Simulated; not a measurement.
Unnamed-code run on a (001) slab of ZrV (cut from a parent of space group no. 166; 6 atoms in the cell): self-consistent single point

Method of the run: PBE (plane waves, PAW; the unnamed code).

This input was run:

Input for the unnamed code:
```yaml
crystal:
  lattice:
    - [3.155300, 0.000000, 0.000000]
    - [-1.577650, 2.732570, 0.000000]
    - [0.000000, 0.000000, 28.601700]
  atoms:
    - { symbol: Zr, position: [0.666667, 0.333333, 0.632179] }
    - { symbol: Zr, position: [0.333333, 0.666667, 0.279704] }
    - { symbol: Zr, position: [0.000000, 0.000000, 0.455941] }
    - { symbol: V, position: [0.000000, 0.000000, 0.720296], spin: 2.0 }
    - { symbol: V, position: [0.666667, 0.333333, 0.367821], spin: 2.0 }
    - { symbol: V, position: [0.333333, 0.666667, 0.544059], spin: 2.0 }
kpoints:
  mp_grid:
    grid: [11, 11, 1]
hamiltonian:
  xc: pbe
  pseudopotentials:
    kind: paw
magnetization:
  spin_polarized: true
scf:
  occupations:
    method: cold
    width: 0.01 Ry
output:
  forces: true
  eigenvalues: true
  stress: true
```

Output, abridged:

```
WARN the atoms were moved onto the symmetric positions of the space group found under crystal.symmetry.tolerance 1.0e-5 (fractional …
WARN basis.ecutwfc = 420 eV, the default
WARN dft: RAYON_NUM_THREADS=1 ignored (pool sized by the plan → 1); use --threads N
Pseudopotentials: kind: paw
Pseudopotential: Zr, paw, valence charge 12
Pseudopotential: V, paw, valence charge 13
Crystal: 6 atoms, lattice volume = 246.606 Å³
Basis set: ecut = 420 eV, 4775 PW (Γ), exchange–correlation on 48×48×384 points (8 copies of the dense FFT grid, shifted against one another)
Bands: 49, of which v1, the nominal top of the filled ones, is band 38 counted from 1 (37 counted from 0)
Symmetry: 6 space group operations
Space group: P3m1 (ITA 156), of the structure as read, at distance tolerance 6.3e-5 Å
Magnetic group: BNS 156.49 (UNI 1279), of the structure as read, at distance tolerance 6.3e-5 Å
k-points: 16 of 121 (time reversal used)
Initial density: superposition of atomic densities (neutral atoms: chi_scale 0, normalization atom)
Starting moments: Σ|m| = 6 μB on 3 of 6 sites
Initial wavefunctions: pseudopotential atomic-orbital guess
Eigensolver: davidson
Functional: x = pbe(κ = 0.804, μ = 0.2195149727645171), c = pbe(β = 0.06672455060314922)
SCF iter   1: F=—  HF=-21286.817921 eV  |F-HF|=—  |Δ(HF+E_count)|=         —  Δρ=4.15e-2 (↑4.15e-2 ↓2.19e-2)  dr2=5.94e1  dr2_m=1.53e0  M=3.559 μB ∫|m|=4.141 μB  β_m=0.30  ethr=3.10e-3  ⟨swp⟩=8.7  Hψ=6757  notcnv=0
Mixer restart at iter 1: flushing history
all-band conjugate gradients solve this SCF's bands
preconditioner: auto → LDOS
spin=Collinear: LDOS preconditioning applied to the charge; magnetization (m = ρ↑ − ρ↓) channel mixes plain (no charge-response kernel on spin).
SCF iter   2: F=—  HF=-21284.470330 eV  |F-HF|=—  |Δ(HF+E_count)|=    2.35e0  Δρ=2.31e-2 (↑2.31e-2 ↓1.53e-2)  dr2=2.22e1  dr2_m=5.34e-1  M=4.032 μB ∫|m|=4.735 μB  β_m=0.52  ethr=3.10e-3  ⟨swp⟩=2.5  Hψ=2499  notcnv=0  defer=64
SCF iter   3: F=—  HF=-21283.686988 eV  |F-HF|=—  |Δ(HF+E_count)|=   7.83e-1  Δρ=9.78e-3 (↑8.91e-3 ↓9.78e-3)  dr2=1.15e1  dr2_m=1.39e-1  M=5.288 μB ∫|m|=5.944 μB  β_m=0.71  ethr=3.10e-3  ⟨swp⟩=3.9  Hψ=3129  notcnv=0  defer=63
   [... lines left out ...]
SCF iter  20: F=—  HF=-21283.617930 eV  |F-HF|=—  |Δ(HF+E_count)|=   2.18e-6  S|Δr|=    0.00e0  Δρ=3.04e-5 (↑3.04e-5 ↓1.10e-5)  dr2=5.76e-6  dr2_m=6.37e-7  M=6.067 μB ∫|m|=7.851 μB  β_m=0.88  ethr=2.97e-8  ⟨swp⟩=2.0  Hψ=1897  notcnv=0  defer=64
SCF iter  21: F=—  HF=-21283.617932 eV  |F-HF|=—  |Δ(HF+E_count)|=   1.41e-6  S|Δr|=    0.00e0  Δρ=1.00e-5 (↑1.00e-5 ↓6.99e-6)  dr2=4.17e-7  dr2_m=1.18e-7  M=6.064 μB ∫|m|=7.854 μB  β_m=0.92  ethr=7.68e-9  ⟨swp⟩=2.0  Hψ=1985  notcnv=0  defer=64
SCF iter  22: F=—  HF=-21283.617932 eV  |F-HF|=—  |Δ(HF+E_count)|=   1.70e-7  S|Δr|=    0.00e0  Δρ=9.97e-6 (↑9.97e-6 ↓4.24e-6)  dr2=4.53e-7  dr2_m=9.15e-8  M=6.064 μB ∫|m|=7.855 μB  β_m=0.96  ethr=5.56e-10  ⟨swp⟩=2.2  Hψ=2463  notcnv=0  defer=64
SCF iter  23: F=-21283.617932 eV  HF=-21283.617932 eV  |F-HF|=6.72e-8  |Δ(HF+E_count)|=   1.49e-7  S|Δr|=    0.00e0  Δρ=3.99e-6 (↑3.99e-6 ↓2.50e-6)  dr2=8.62e-8  dr2_m=1.40e-8  M=6.063 μB ∫|m|=7.856 μB  ethr=1.33e-10  ⟨swp⟩=13.0  Hψ=7734  notcnv=0
SCF 1 converged in 23 iterations: F = -21283.617932 eV  dr2 = 8.62e-8
Crystal: 6 atoms, lattice volume = 246.606 Å³
Initial density: read from a saved state, or passed on in memory by an earlier SCF of this step, an earlier step, the calling program or the single point that …
Starting moments: Σ|m| = 6 μB on 3 of 6 sites; this step starts from the density that it was given
Initial wavefunctions: those read from a saved state, or passed on in memory by an earlier step or the calling program
iter 1 solved again at ethr=1.95e-5 eV; its pass at ethr=3.10e-3 eV (dr2=1.46e-2 eV) is discarded
SCF iter   1: F=—  HF=-21283.651282 eV  |F-HF|=—  |Δ(HF+E_count)|=         —  Δρ=6.19e-4 (↑6.19e-4 ↓1.72e-4)  dr2=1.46e-2  dr2_m=2.56e-4  M=6.037 μB ∫|m|=7.832 μB  β_m=0.30  ethr=1.95e-5  ⟨swp⟩=1.0  Hψ=5399  notcnv=0
preconditioner: auto → LDOS
spin=Collinear: LDOS preconditioning applied to the charge; magnetization (m = ρ↑ − ρ↓) channel mixes plain (no charge-response kernel on spin).
SCF iter   2: F=—  HF=-21283.651262 eV  |F-HF|=—  |Δ(HF+E_count)|=   2.01e-5  Δρ=4.47e-4 (↑4.47e-4 ↓1.44e-4)  dr2=8.18e-3  dr2_m=1.47e-4  M=6.033 μB ∫|m|=7.829 μB  β_m=0.65  ethr=1.95e-5  ⟨swp⟩=1.0  Hψ=1568  notcnv=0
SCF iter   3: F=—  HF=-21283.651289 eV  |F-HF|=—  |Δ(HF+E_count)|=   2.68e-5  Δρ=1.35e-4 (↑1.35e-4 ↓7.13e-5)  dr2=2.47e-4  dr2_m=1.70e-5  M=6.019 μB ∫|m|=7.816 μB  β_m=0.66  ethr=1.09e-5  ⟨swp⟩=1.0  Hψ=1568  notcnv=0
SCF iter   4: F=-21283.651238 eV  HF=-21283.651300 eV  |F-HF|=6.16e-5  |Δ(HF+E_count)|=   1.12e-5  Δρ=7.81e-5 (↑7.81e-5 ↓5.05e-5)  dr2=6.81e-5  dr2_m=7.62e-6  M=6.014 μB ∫|m|=7.812 μB  ethr=1.33e-7  ⟨swp⟩=1.0  Hψ=3309  notcnv=0
SCF 2 converged in 4 iterations: F = -21283.651238 eV  dr2 = 6.81e-5
the run takes no state from an SCF along what the orbitals of the run's state read of its open shells (or to have them read …
   [... lines left out ...]
Crystal: 6 atoms, lattice volume = 246.606 Å³
preconditioner: auto → LDOS
spin=Collinear: LDOS preconditioning applied to the charge; magnetization (m = ρ↑ − ρ↓) channel mixes plain (no charge-response kernel on spin).
Absolute magnetization: 7.8615 μB (∫|ρ↑−ρ↓|, with the PAW one-centre terms)
Free energy (F): -21283.617932 eV
Fermi energy:    4.752609 eV
   [... lines left out ...]
  max |Σ_I F_I| component: 1.07e-4 eV/Å
--- Stress (GPa, compression-positive) ---
       -4.947052       0.000000       0.000000
       -0.000000      -4.947052       0.000000
        0.000000       0.000000      -7.358179
  P = ⅓ Tr σ = -5.7508 GPa (-57.508 kbar)
  The stress holds the Pulay correction. Without it, at fixed plane waves, as pw.x and ABINIT print it: P = -5.7642 GPa
--- Band table (eV; the first three rows and the last of 32) ---
  k-point 0 ↑: bands = ["-60.2227", "-60.1223", "-60.0678", "-44.1208", "-43.8942", "-43.8709", "-34.1099", "-33.9848", "-33.9848", "-33.9181", "-33.8949", "-33.8949", "-33.8645", "-33.8188", "-33.8188", "-22.1624", "-21.9468", "-21.9103", [...]
  k-point 1 ↑: bands = ["-60.2215", "-60.1211", "-60.0666", "-44.1121", "-43.8855", "-43.8621", "-34.1085", "-33.9950", "-33.9873", "-33.9167", "-33.9050", "-33.8974", "-33.8632", "-33.8287", "-33.8212", "-22.1524", "-21.9363", "-21.9000", [...]
  k-point 2 ↑: bands = ["-60.2184", "-60.1180", "-60.0636", "-44.0888", "-43.8621", "-43.8386", "-34.1050", "-34.0224", "-33.9940", "-33.9321", "-33.9131", "-33.9040", "-33.8596", "-33.8554", "-33.8277", "-22.1256", "-21.9304", "-21.9081", [...]
  k-point 15 ↓: bands = ["-58.7761", "-58.3035", "-57.8203", "-44.1416", "-43.8661", "-43.8038", "-32.6911", "-32.6661", "-32.5115", "-32.2374", "-32.2117", "-32.0574", "-31.7914", "-31.7651", "-31.5822", "-22.4905", "-22.3294", "-22.2577", [...]
```

The run converged, with 31 iterations in all over 2 SCF loops.

The starting cell was generated: these elements placed on a structure prototype, without a prior relaxation; it need not be a known phase or ordering of this composition. The slab is cut from that crystal, and its faces are unrelaxed. The magnetic order is the one reached from the typed start; others were not searched systematically. The two faces of this cut differ, and no dipole correction was used. Forces in this geometry exceed 1 eV/Å.

These are the values that this program gave, and no reference: magnetic slabs can end in a higher state.

Cost on one core of a shared machine: roughly 3 min.
